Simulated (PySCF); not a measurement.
Gas-phase reaction: TaF5 + O2 = TaOF3 + F2O

Computed with PySCF and rigid-rotor harmonic-oscillator thermochemistry at 1 bar. † marks an energy on the PBE0/def2-TZVP geometry and frequencies. Open shells (unrestricted): O2 (multiplicity 3); the rest are closed-shell singlets. B3LYP is the form with VWN-RPA correlation. Ta: scalar-relativistic def2 core potential, no spin-orbit coupling. TaOF3: computed as isolated molecules; such fragments, hydroxides, amides, oligomers or adducts are transient or little studied in the gas.

B3LYP/def2-TZVP† gives ΔH°(298 K) = 495 kJ.

Problem. What do M06-2X/def2-TZVP†, BLYP/def2-TZVP†, ωB97X-V/def2-TZVP† give?

Solution. M06-2X/def2-TZVP†: 507 kJ; BLYP/def2-TZVP†: 460 kJ; ωB97X-V/def2-TZVP†: 508 kJ. For scale, ΔH°(298 K) is 495 kJ at this level, 498 kJ at ωB97M-V/def2-TZVP†, and runs from 396 to 653 kJ over the 18 levels computed.
